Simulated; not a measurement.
Input (B3LYP-D3(BJ)/def2-TZVP):

Input for the program:
```yaml
crystal:
  periodic: [false, false, false]
  atoms:
    - {symbol: Be, position_ang: [-0.00000000, -0.00000000, -0.91584085]}
    - {symbol: F, position_ang: [0.00000000, 0.00000000, 0.40704038]}
basis:
  gaussian:
    orbitals: def2-TZVP
hamiltonian:
  xc: b3lyp
  dispersion: d3bj
total_charge: 1
phonons: {temperatures: {t_min: 298.15, t_max: 298.15, t_step: 100}}
```

Output:

```
Functional definition: B3LYP
integrals: 0.00 GiB planned
297 factors; their error is unknown
mean field: 0.08 GiB planned
mean field evaluation 1: about -3092.8276 eV, gradient 1.2e2 eV
mean field evaluation 2: about -2875.3751 eV, gradient 2.7e2 eV
mean field evaluation 4: about -3110.8088 eV, gradient 4.1e0 eV
mean field evaluation 8: about -3110.8414 eV, gradient 7.7e-2 eV
mean field evaluation 16: about -3110.8414 eV, gradient 2.2e-6 eV
mean field -3110.84138543 eV, -114.3213123106 hartree, gradient 2.2e-6 eV, S^2 0.000000; 0 other end points of the search recorded, 0 dependent functions left out
the calculation of the forces begins
reference -3110.84154083 eV, -114.3213180213 hartree; 6, 6 occupied and 44, 44 virtual orbitals, 297 factors
these checks for a lower state are left out or cut short: stability, starts, cluster_reference, orbital_swaps, neighbouring_geometries, increment
integrals: 0.00 GiB planned
297 factors; their error is unknown
mean field: 0.08 GiB planned
mean field -3110.84138543 eV, -114.3213123106 hartree, gradient 4.2e-7 eV, S^2 0.000000; 0 other end points of the search recorded, 0 dependent functions left out
the calculation of the forces begins
reference -3110.84154083 eV, -114.3213180213 hartree; 6, 6 occupied and 44, 44 virtual orbitals, 297 factors
these checks for a lower state are left out or cut short: stability, starts, cluster_reference, orbital_swaps, neighbouring_geometries, increment
integrals: 0.00 GiB planned
297 factors; their error is unknown
mean field: 0.08 GiB planned
mean field -3110.84138543 eV, -114.3213123106 hartree, gradient 4.2e-7 eV, S^2 0.000000; 0 other end points of the search recorded, 0 dependent functions left out
the calculation of the forces begins
reference -3110.84154083 eV, -114.3213180213 hartree; 6, 6 occupied and 44, 44 virtual orbitals, 297 factors
these checks for a lower state are left out or cut short: stability, starts, cluster_reference, orbital_swaps, neighbouring_geometries, increment
integrals: 0.00 GiB planned
297 factors; their error is unknown
mean field: 0.08 GiB planned
mean field evaluation 32: about -3110.8413 eV, gradient 1.0e-1 eV
mean field -3110.84138543 eV, -114.3213123106 hartree, gradient 4.2e-7 eV, S^2 0.000000; 0 other end points of the search recorded, 0 dependent functions left out
the calculation of the forces begins
reference -3110.84154083 eV, -114.3213180213 hartree; 6, 6 occupied and 44, 44 virtual orbitals, 297 factors
these checks for a lower state are left out or cut short: stability, starts, cluster_reference, orbital_swaps, neighbouring_geometries, increment
integrals: 0.00 GiB planned
297 factors; their error is unknown
mean field: 0.08 GiB planned
mean field -3110.84138543 eV, -114.3213123106 hartree, gradient 4.2e-7 eV, S^2 0.000000; 0 other end points of the search recorded, 0 dependent functions left out
the calculation of the forces begins
reference -3110.84154083 eV, -114.3213180213 hartree; 6, 6 occupied and 44, 44 virtual orbitals, 297 factors
these checks for a lower state are left out or cut short: stability, starts, cluster_reference, orbital_swaps, neighbouring_geometries, increment
integrals: 0.00 GiB planned
297 factors; their error is unknown
mean field: 0.08 GiB planned
mean field -3110.84124271 eV, -114.3213070658 hartree, gradient 5.9e-7 eV, S^2 0.000000; 0 other end points of the search recorded, 0 dependent functions left out
the calculation of the forces begins
reference -3110.84139811 eV, -114.3213127767 hartree; 6, 6 occupied and 44, 44 virtual orbitals, 297 factors
these checks for a lower state are left out or cut short: stability, starts, cluster_reference, orbital_swaps, neighbouring_geometries, increment
integrals: 0.00 GiB planned
297 factors; their error is unknown
mean field: 0.08 GiB planned
mean field -3110.84124490 eV, -114.3213071461 hartree, gradient 5.8e-7 eV, S^2 0.000000; 0 other end points of the search recorded, 0 dependent functions left out
the calculation of the forces begins
reference -3110.84140030 eV, -114.3213128570 hartree; 6, 6 occupied and 44, 44 virtual orbitals, 297 factors
these checks for a lower state are left out or cut short: stability, starts, cluster_reference, orbital_swaps, neighbouring_geometries, increment
integrals: 0.00 GiB planned
297 factors; their error is unknown
mean field: 0.08 GiB planned
mean field evaluation 64: about -3110.8414 eV, gradient 1.2e-4 eV
mean field -3110.84138543 eV, -114.3213123106 hartree, gradient 4.2e-7 eV, S^2 0.000000; 0 other end points of the search recorded, 0 dependent functions left out
the calculation of the forces begins
reference -3110.84154083 eV, -114.3213180213 hartree; 6, 6 occupied and 44, 44 virtual orbitals, 297 factors
these checks for a lower state are left out or cut short: stability, starts, cluster_reference, orbital_swaps, neighbouring_geometries, increment
integrals: 0.00 GiB planned
297 factors; their error is unknown
mean field: 0.08 GiB planned
mean field -3110.84138543 eV, -114.3213123106 hartree, gradient 4.2e-7 eV, S^2 0.000000; 0 other end points of the search recorded, 0 dependent functions left out
the calculation of the forces begins
reference -3110.84154083 eV, -114.3213180213 hartree; 6, 6 occupied and 44, 44 virtual orbitals, 297 factors
these checks for a lower state are left out or cut short: stability, starts, cluster_reference, orbital_swaps, neighbouring_geometries, increment
integrals: 0.00 GiB planned
297 factors; their error is unknown
mean field: 0.08 GiB planned
mean field -3110.84138543 eV, -114.3213123106 hartree, gradient 4.2e-7 eV, S^2 0.000000; 0 other end points of the search recorded, 0 dependent functions left out
the calculation of the forces begins
reference -3110.84154083 eV, -114.3213180213 hartree; 6, 6 occupied and 44, 44 virtual orbitals, 297 factors
these checks for a lower state are left out or cut short: stability, starts, cluster_reference, orbital_swaps, neighbouring_geometries, increment
integrals: 0.00 GiB planned
297 factors; their error is unknown
mean field: 0.08 GiB planned
mean field -3110.84138543 eV, -114.3213123106 hartree, gradient 4.2e-7 eV, S^2 0.000000; 0 other end points of the search recorded, 0 dependent functions left out
the calculation of the forces begins
reference -3110.84154083 eV, -114.3213180213 hartree; 6, 6 occupied and 44, 44 virtual orbitals, 297 factors
these checks for a lower state are left out or cut short: stability, starts, cluster_reference, orbital_swaps, neighbouring_geometries, increment
integrals: 0.00 GiB planned
297 factors; their error is unknown
mean field: 0.08 GiB planned
mean field evaluation 96: about -3110.8412 eV, gradient 5.8e-7 eV
mean field -3110.84124490 eV, -114.3213071461 hartree, gradient 5.8e-7 eV, S^2 0.000000; 0 other end points of the search recorded, 0 dependent functions left out
the calculation of the forces begins
reference -3110.84140030 eV, -114.3213128570 hartree; 6, 6 occupied and 44, 44 virtual orbitals, 297 factors
these checks for a lower state are left out or cut short: stability, starts, cluster_reference, orbital_swaps, neighbouring_geometries, increment
integrals: 0.00 GiB planned
297 factors; their error is unknown
mean field: 0.08 GiB planned
mean field -3110.84124271 eV, -114.3213070658 hartree, gradient 5.9e-7 eV, S^2 0.000000; 0 other end points of the search recorded, 0 dependent functions left out
the calculation of the forces begins
reference -3110.84139811 eV, -114.3213127767 hartree; 6, 6 occupied and 44, 44 virtual orbitals, 297 factors
Total energy: -3110.86001388 eV, -114.3219968934 hartree
Atom 0 at    -0.000000    -0.000000    -0.915841 Å, force    -0.000000    -0.000000    -0.000018 eV/Å
Atom 1 at     0.000000     0.000000     0.407040 Å, force     0.000000     0.000000     0.000018 eV/Å
Dipole moment:     0.000000    -0.000000    -1.588719 e Å
Vibrations: 1419.93 cm⁻¹, zero-point energy 0.088025 eV
```
